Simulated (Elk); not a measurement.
# E(M) of LaCr

Aim: the energy of LaCr as a function of its total spin moment.

Main program and level: Elk 11.2.3 (patched build); PBE; all-electron APW+lo, Dirac cores, scalar-relativistic bands.

**1. Set-up**

The structure is cubic, space group Pm-3m (No. 221). The conventional cell has a = 3.545 Å, b = 3.545 Å, c = 3.545 Å, α = 90.00°, β = 90.00°, γ = 90.00°. La has 8 Cr at 3.07 Å nearest. Nearest to Cr lie 8 La at 3.07 Å. invented: ScCo (Pm-3m) with La for Sc, Cr for Co. Farther neighbours are not listed.

Coordinates:

```cif
data_structure
_symmetry_space_group_name_H-M 'P 1'
_symmetry_Int_Tables_number 1
_cell_length_a 3.5455
_cell_length_b 3.5455
_cell_length_c 3.5455
_cell_angle_alpha 90.000
_cell_angle_beta 90.000
_cell_angle_gamma 90.000
_cell_volume 44.57
loop_
_atom_site_label
_atom_site_type_symbol
_atom_site_fract_x
_atom_site_fract_y
_atom_site_fract_z
_atom_site_occupancy
La1 La 0.50000 0.50000 0.50000 1
Cr2 Cr 0.00000 0.00000 0.00000 1
```

The cell is a made-up one and need not be a known phase.

**2. Unconstrained state**

The free run shows where the moment settles by itself and gives the state from which the held runs start.

The last three numbers of an atom's line are a seed field in its sphere. It points against the wanted moment and shrinks by the factor reducebf each loop.

elk.in

```
tasks
  0

xctype
  20

rgkmax
  7.0

nempty
  12

swidth
  0.001

reducebf
  0.5

epsengy
  1e-05

maxscl
  120

lmaxi
  2

lmaxapw
  6

lmaxo
  4

spinpol
  .true.

sppath
  './'

avec
  6.69999751869 0.00000000000 0.00000000000
  0.00000000000 6.69999751869 0.00000000000
  0.00000000000 0.00000000000 6.69999751869

atoms
  2
  'La.in'
  1
  0.5000000000 0.5000000000 0.5000000000   0.000000 0.000000 0.000000
  'Cr.in'
  1
  0.0000000000 0.0000000000 0.0000000000   0.000000 0.000000 -0.125000

ngridk
  8 8 8
```

Started as:

```console
OMP_NUM_THREADS=2 elk
```

Numbers of over 12 decimals in the logs are rounded to 6 here.

What it wrote:

```text
Warning(gndstate): core states of species 1 leak from the muffin-tin :   0.2229259684E-03

--- INFO.OUT ---
┌─────────────────────────┐
│ Elk code version 11.2.3 │
└─────────────────────────┘

All units are atomic (Hartree, Bohr, etc.)

┌─────────────────────────────────────────────────┐
│ Ground-state run starting from atomic densities │
└─────────────────────────────────────────────────┘

Lattice vectors :
   6.699997519       0.000000000       0.000000000
   0.000000000       6.699997519       0.000000000
   0.000000000       0.000000000       6.699997519

Reciprocal lattice vectors :
  0.9377891991       0.000000000       0.000000000
   0.000000000      0.9377891991       0.000000000
   0.000000000       0.000000000      0.9377891991

Unit cell volume      :    300.7626658
Brillouin zone volume :   0.8247373814

Muffin-tin inner radius fraction :   0.1000000000E-01

Nuclei treated as point charges

Species : 1 (La)
 parameters loaded from : La.in
 name : lanthanum
 nuclear charge    :   -57.00000000
 electronic charge :    57.00000000
 atomic mass :    253209.2366
 muffin-tin radius :    2.800000000
 number of radial points in muffin-tin :   1393
 inner part over the whole radius :   0.9924947902E-02
 number on inner part of muffin-tin    :    996
 approximate nuclear radius :   0.9226798129E-04
 number of mesh points to nuclear radius :    505
 atomic positions (lattice), magnetic fields (Cartesian) :
  1 :   0.00000000  0.00000000  0.00000000    0.00000000  0.00000000  0.00000000

Species : 2 (Cr)
 parameters loaded from : Cr.in
 name : chromium
 nuclear charge    :   -24.00000000
 electronic charge :    24.00000000
 atomic mass :    94783.09202
 muffin-tin radius :    2.400000000
 number of radial points in muffin-tin :    993
 inner part over the whole radius :   0.9857795597E-02
 number on inner part of muffin-tin    :    699
 approximate nuclear radius :   0.6987106690E-04
 number of mesh points to nuclear radius :    328
 atomic positions (lattice), magnetic fields (Cartesian) :
  1 :   0.50000000  0.50000000  0.50000000    0.00000000  0.00000000 -0.12500000

Total number of atoms per unit cell :    2
Total muffin-tin volume :    149.8581584
 ratio of muffin-tin to unit cell volume :   0.4982605070

Spin treatment :
 spin-polarised
 global magnetic field (Cartesian) :    0.000000000       0.000000000       0.000000000
 collinear magnetisation in z-direction

Number of Bravais lattice symmetries :   48
Number of crystal symmetries         :   48
Crystal has inversion symmetry
Real symmetric eigensolver will be used

k-point grid :      8     8     8
k-point offset :    0.000000000       0.000000000       0.000000000
k-point set is reduced with full crystal symmetry group
Total number of k-points :       35

Muffin-tin radius times maximum |G+k| :    7.000000000
 using average radius
Maximum |G+k| for APW functions       :    2.692307692
Maximum (1/2)|G+k|²                   :    3.624260355
Maximum |G| for potential and density :    12.00000000
Constant for pseudocharge density :    8
 order of it for each species :   13  13
 order of it for pair densities of each species (exact exchange by exxq0 0: 13) :   11   8
Radial integration step length :    1

G-vector grid sizes :     27    27    27
Number of G-vectors :     8733

Maximum angular momentum used for
 APW functions            :    6
 outer part of muffin-tin :    4
 inner part of muffin-tin :    2

Total nuclear charge    :   -81.00000000
Total core charge       :    56.00000000
Total valence charge    :    25.00000000
Total excess charge     :    0.000000000
Total electronic charge :    81.00000000

Effective Wigner radius, rₛ :   0.9606166263

Number of empty states         :     24
Total number of valence states :     74
Total number of core states    :     56

Third-order local-orbitals added for an l without core states : T
Total number of local-orbitals :     36

Exchange-correlation functional :     20     0     0
 Perdew-Burke-Ernzerhof, Phys. Rev. Lett. 77, 3865 (1996)
 gradient requirement :    1
 generalised gradient approximation (GGA)

Smearing type :    3
 Fermi-Dirac
Smearing width :   0.1000000000E-02
Effective electronic temperature (K) :    315.7750248

Mixing type :    3
 Broyden mixing, J. Phys. A: Math. Gen. 17, L317 (1984)

Kohn-Sham potential initialised from atomic data

┌──────────────────────────────┐
│ Self-consistent loop started │
└──────────────────────────────┘

┌─────────────────┐
│ Loop number : 1 │
└─────────────────┘

Energies :
 Fermi                       :     0.251164
 sum of occupied eigenvalues :     -5858.1947797810
 electron kinetic            :      10148.134343833
 core electron kinetic       :      10002.880517389
 Coulomb                     :     -19444.296582094
 Coulomb potential           :     -15677.657919466
 nuclear-nuclear             :     -973.63914186319
 electron-nuclear            :     -21286.343029179
 Hartree                     :      2815.6855889481
 Madelung                    :     -11605.467622361
 xc potential                :     -328.62176503596
 xc effective B-field        :    -0.32116683418882E-01
 external B-field            :      0.000000
 exchange                    :     -247.71717422301
 correlation                 :     -4.237688
 electron entropic           :    -0.39463364613368E-03
 total energy                :     -9548.1174947300
 (external B-field energy excluded from total)

Density of states at Fermi energy :    119.4018567
 (states/Hartree/unit cell)

Estimated indirect band gap :   0.1153427806E-03
 from k-point 11 to k-point 2
Estimated direct band gap   :   0.3221310851E-02
 at k-point 12

Charges :
 core                        :    56.00000000
 valence                     :    25.00000000
 interstitial                :    4.394222710
 muffin-tins (core leakage)
  species : 1 (La)
   atom 1                    :    55.78857495     (  0.2332535126E-03)
  species : 2 (Cr)
   atom 1                    :    20.81720234     ( -0.2234875236E-06)
 total in muffin-tins        :    76.60577729
 total calculated charge     :    80.99554646
 total charge                :    81.00000000
 error                       :   0.4453535933E-02

Moments :
 interstitial                :   0.2311126086
 muffin-tins
  species : 1 (La)
   atom 1                    :   0.7882550390E-01
  species : 2 (Cr)
   atom 1                    :    1.224219200
 total in muffin-tins        :    1.303044704
 total moment                :    1.534157312

┌─────────────────┐
│ Loop number : 2 │
└─────────────────┘

Energies :
 Fermi                       :     0.248919
 sum of occupied eigenvalues :     -5858.1888383820
 electron kinetic            :      10148.618351575
 core electron kinetic       :      10003.096072816
 Coulomb                     :     -19444.979874329
 Coulomb potential           :     -15678.121703664
 nuclear-nuclear             :     -973.63914186319
 electron-nuclear            :     -21287.265843963
 Hartree                     :      2815.9251114969
 Madelung                    :     -11605.919022497
 xc potential                :     -328.62699440826
 xc effective B-field        :    -0.40904210768574E-01
 external B-field            :      0.000000
 exchange                    :     -247.79864138300
 correlation                 :     -4.236010
 electron entropic           :    -0.39715802478292E-03
 total energy                :     -9548.3965716219
 (external B-field energy excluded from total)

Density of states at Fermi energy :    127.4200633
 (states/Hartree/unit cell)

Estimated indirect band gap :   0.8837165736E-04
 from k-point 20 to k-point 13
Estimated direct band gap   :   0.2117996637E-02
 at k-point 13

Charges :
 core                        :    56.00000000
 valence                     :    25.00000000
 interstitial                :    4.328180203
 muffin-tins (core leakage)
  species : 1 (La)
   atom 1                    :    55.68173810     (  0.2336191229E-03)
  species : 2 (Cr)
   atom 1                    :    20.99008170     ( -0.2234879553E-06)
 total in muffin-tins        :    76.67181980
 total calculated charge     :    80.99591310
 total charge                :    81.00000000
 error                       :   0.4086903885E-02

Moments :
 interstitial                :   0.2565307116
 muffin-tins
  species : 1 (La)
   atom 1                    :   0.9110562033E-01
  species : 2 (Cr)
   atom 1                    :    1.390394167
 total in muffin-tins        :    1.481499787
 total moment                :    1.738030499

RMS change in Kohn-Sham potential (target) :    4.485186454     (  0.1000000000E-05)
Absolute change in total energy (target)   :   0.2790768918     (  0.1000000000E-04)

[... loops 3 to 22 left out ...]

┌──────────────────┐
│ Loop number : 23 │
└──────────────────┘

Energies :
 Fermi                       :     0.337678
 sum of occupied eigenvalues :     -5851.0158524357
 electron kinetic            :      10156.859960510
 core electron kinetic       :      10002.472474364
 Coulomb                     :     -19452.289319747
 Coulomb potential           :     -15677.813983347
 nuclear-nuclear             :     -973.63914186319
 electron-nuclear            :     -21302.533979653
 Hartree                     :      2823.8838017691
 Madelung                    :     -11613.382328074
 xc potential                :     -329.89248193487
 xc effective B-field        :    -0.169348
 external B-field            :      0.000000
 exchange                    :     -248.84591861029
 correlation                 :     -4.217628
 electron entropic           :    -0.22867533133319E-03
 total energy                :     -9548.4931349429
 (external B-field energy excluded from total)

Density of states at Fermi energy :    67.72502754
 (states/Hartree/unit cell)

Estimated indirect band gap :   0.1170566687E-02
 from k-point 28 to k-point 15
Estimated direct band gap   :   0.3284557229E-02
 at k-point 22

Charges :
 core                        :    56.00000000
 valence                     :    25.00000000
 interstitial                :    3.497388674
 muffin-tins (core leakage)
  species : 1 (La)
   atom 1                    :    54.85063979     (  0.2229259690E-03)
  species : 2 (Cr)
   atom 1                    :    22.65197154     ( -0.2234886018E-06)
 total in muffin-tins        :    77.50261133
 total calculated charge     :    80.99844483
 total charge                :    81.00000000
 error                       :   0.1555171699E-02

Moments :
 interstitial                :   0.1520294949
 muffin-tins
  species : 1 (La)
   atom 1                    :  -0.1175359568
  species : 2 (Cr)
   atom 1                    :    3.006875128
 total in muffin-tins        :    2.889339171
 total moment                :    3.041368666

RMS change in Kohn-Sham potential (target) :   0.5671557465E-07 (  0.1000000000E-05)
Absolute change in total energy (target)   :   0.1871630957E-05 (  0.1000000000E-04)

Convergence targets achieved

┌──────────────────┐
│ Loop number : 24 │
└──────────────────┘

Energies :
 Fermi                       :     0.337678
 sum of occupied eigenvalues :     -5851.0158513482
 electron kinetic            :      10156.859961573
 core electron kinetic       :      10002.472475206
 Coulomb                     :     -19452.289319591
 Coulomb potential           :     -15677.813983137
 nuclear-nuclear             :     -973.63914186319
 electron-nuclear            :     -21302.533979648
 Hartree                     :      2823.8838019202
 Madelung                    :     -11613.382328022
 xc potential                :     -329.89248194701
 xc effective B-field        :    -0.169348
 external B-field            :      0.000000
 exchange                    :     -248.84591874172
 correlation                 :     -4.217628
 electron entropic           :    -0.22867622714051E-03
 total energy                :     -9548.4931338326
 (external B-field energy excluded from total)

Density of states at Fermi energy :    67.72537641
 (states/Hartree/unit cell)

Estimated indirect band gap :   0.1170712202E-02
 from k-point 28 to k-point 15
Estimated direct band gap   :   0.3284549072E-02
 at k-point 22

Charges :
 core                        :    56.00000000
 valence                     :    25.00000000
 interstitial                :    3.497388636
 muffin-tins (core leakage)
  species : 1 (La)
   atom 1                    :    54.85063990     (  0.2229259684E-03)
  species : 2 (Cr)
   atom 1                    :    22.65197147     ( -0.2234887617E-06)
 total in muffin-tins        :    77.50261136
 total calculated charge     :    80.99844483
 total charge                :    81.00000000
 error                       :   0.1555172040E-02

Moments :
 interstitial                :   0.1520310566
 muffin-tins
  species : 1 (La)
   atom 1                    :  -0.1175355951
  species : 2 (Cr)
   atom 1                    :    3.006878094
 total in muffin-tins        :    2.889342498
 total moment                :    3.041373555

┌──────────────────────────────┐
│ Self-consistent loop stopped │
└──────────────────────────────┘

Warning : core states of species 1 leak from the muffin-tin :   0.2229259684E-03

Wrote STATE.OUT
```

The job ended after 2.4 min (2 threads of Intel Xeon at 2.70GHz, shared host; peak memory 0.11 GiB).

This step gave:

* density of states at the Fermi level: 2.489 states/eV/cell
* moment between the spheres: 0.1520 μB
* magnetization: 3.041 μB
* final state: ferromagnetic
* largest moment: 3.007 μB

After 24 cycles the largest moment stands at 3.01 μB.

**3. Moment fixed at 2.737 μB**

Holding the total moment away from its free value maps the energy around and beyond the minimum.

A uniform field is adjusted until the total moment meets the target; the run goes on from the state before.

Changes to elk.in since step 2:

```diff
@@ -1,3 +1,3 @@
 tasks
-  0
+  1
 
@@ -36,2 +36,11 @@
 
+fsmtype
+  1
+
+momfix
+  0.000000 0.000000 2.737000
+
+taufsm
+  0.02
+
 sppath
@@ -51,3 +60,3 @@
   1
-  0.0000000000 0.0000000000 0.0000000000   0.000000 0.000000 -0.125000
+  0.0000000000 0.0000000000 0.0000000000   0.000000 0.000000 -0.000125
```

Started as:

```console
OMP_NUM_THREADS=2 elk
```

What it wrote:

```text
Warning(gndstate): core states of species 1 leak from the muffin-tin :   0.2229540807E-03

--- INFO.OUT ---
┌─────────────────────────┐
│ Elk code version 11.2.3 │
└─────────────────────────┘

All units are atomic (Hartree, Bohr, etc.)

┌──────────────────────────────────────────┐
│ Ground-state run resuming from STATE.OUT │
└──────────────────────────────────────────┘

Lattice vectors :
   6.699997519       0.000000000       0.000000000
   0.000000000       6.699997519       0.000000000
   0.000000000       0.000000000       6.699997519

Species : 1 (La)
 muffin-tin radius :    2.800000000
 atomic positions (lattice), magnetic fields (Cartesian) :
  1 :   0.00000000  0.00000000  0.00000000    0.00000000  0.00000000  0.00000000

Species : 2 (Cr)
 muffin-tin radius :    2.400000000
 atomic positions (lattice), magnetic fields (Cartesian) :
  1 :   0.50000000  0.50000000  0.50000000    0.00000000  0.00000000  0.00000000

Total number of atoms per unit cell :    2
Total muffin-tin volume :    149.8581584
 ratio of muffin-tin to unit cell volume :   0.4982605070

Spin treatment :
 spin-polarised
 global magnetic field (Cartesian) :    0.000000000       0.000000000       0.000000000
 collinear magnetisation in z-direction
 fixed spin moment (FSM) calculation, type :    1
  fixing total moment to (Cartesian) :
     0.000000000       0.000000000       2.737000000

Number of Bravais lattice symmetries :   48
Number of crystal symmetries         :   48
Crystal has inversion symmetry
Real symmetric eigensolver will be used

k-point grid :      8     8     8
k-point offset :    0.000000000       0.000000000       0.000000000
k-point set is reduced with full crystal symmetry group
Total number of k-points :       35

Muffin-tin radius times maximum |G+k| :    7.000000000
 using average radius
Maximum |G+k| for APW functions       :    2.692307692
Maximum (1/2)|G+k|²                   :    3.624260355
Maximum |G| for potential and density :    12.00000000
Constant for pseudocharge density :    8
 order of it for each species :   13  13
 order of it for pair densities of each species (exact exchange by exxq0 0: 13) :   11   8
Radial integration step length :    1

G-vector grid sizes :     27    27    27
Number of G-vectors :     8733

Maximum angular momentum used for
 APW functions            :    6
 outer part of muffin-tin :    4

Number of empty states         :     24
Total number of valence states :     74
Total number of core states    :     56

Third-order local-orbitals added for an l without core states : T
Total number of local-orbitals :     36

Exchange-correlation functional :     20     0     0
 Perdew-Burke-Ernzerhof, Phys. Rev. Lett. 77, 3865 (1996)
 gradient requirement :    1
 generalised gradient approximation (GGA)

Smearing type :    3
 Fermi-Dirac
Smearing width :   0.1000000000E-02
Effective electronic temperature (K) :    315.7750248

Mixing type :    1
 Adaptive linear mixing

Potential read in from STATE.OUT

┌──────────────────────────────┐
│ Self-consistent loop started │
└──────────────────────────────┘

[... earlier loops left out ...]

┌──────────────────┐
│ Loop number : 43 │
└──────────────────┘

Energies :
 Fermi                       :     0.338497
 sum of occupied eigenvalues :     -5851.0581053608
 electron kinetic            :      10156.820233778
 core electron kinetic       :      10002.473422123
 Coulomb                     :     -19452.263859462
 Coulomb potential           :     -15677.845362713
 nuclear-nuclear             :     -973.63914186319
 electron-nuclear            :     -21302.448211831
 Hartree                     :      2823.8234942316
 Madelung                    :     -11613.341178106
 xc potential                :     -329.89298351774
 xc effective B-field        :    -0.148618
 external B-field            :      0.000000
 exchange                    :     -248.82964894465
 correlation                 :     -4.219236
 electron entropic           :    -0.24663962573955E-03
 total energy                :     -9548.4927567685
 (external B-field energy excluded from total)

Density of states at Fermi energy :    77.60087500
 (states/Hartree/unit cell)

Estimated indirect band gap :   0.2666350976E-03
 from k-point 14 to k-point 30
Estimated direct band gap   :   0.1282652519E-02
 at k-point 14

Charges :
 core                        :    56.00000000
 valence                     :    25.00000000
 interstitial                :    3.502270500
 muffin-tins (core leakage)
  species : 1 (La)
   atom 1                    :    54.85226556     (  0.2229540807E-03)
  species : 2 (Cr)
   atom 1                    :    22.64546394     ( -0.2234884846E-06)
 total in muffin-tins        :    77.49772950
 total calculated charge     :    80.99855798
 total charge                :    81.00000000
 error                       :   0.1442021020E-02

Moments :
 interstitial                :   0.8569966782E-01
 muffin-tins
  species : 1 (La)
   atom 1                    :  -0.1503993442
  species : 2 (Cr)
   atom 1                    :    2.801701602
 total in muffin-tins        :    2.651302258
 total moment                :    2.737001926

FSM global effective field   :   0.3151402814E-02

┌──────────────────────────────┐
│ Self-consistent loop stopped │
└──────────────────────────────┘

Warning : core states of species 1 leak from the muffin-tin :   0.2229540807E-03

Wrote STATE.OUT
```

Wall time 3.8 min (2 threads); peak memory 0.1 GiB.

Read from the output:

* magnetization: 2.737 μB

It lies 10.3 meV a cell above the free run.

[end of part 1 of 2]

[Logs and program files are shortened in this print: banners, set-up blocks, solver, clock and traceback lines can be left out without a mark of their own.]

[Logs are printed without paths, hosts, clocks, repeated set-up lines and the standing remarks that a program may print on its own settings, such as how far it seeks lower states.]

[Hosts, paths, dates, database ids (printed as entryN), source tags and the programs' standing remarks are cut or masked in the printed files.]

[Where a cell is said to come from a database of computed structures, the database is the Materials Project.]
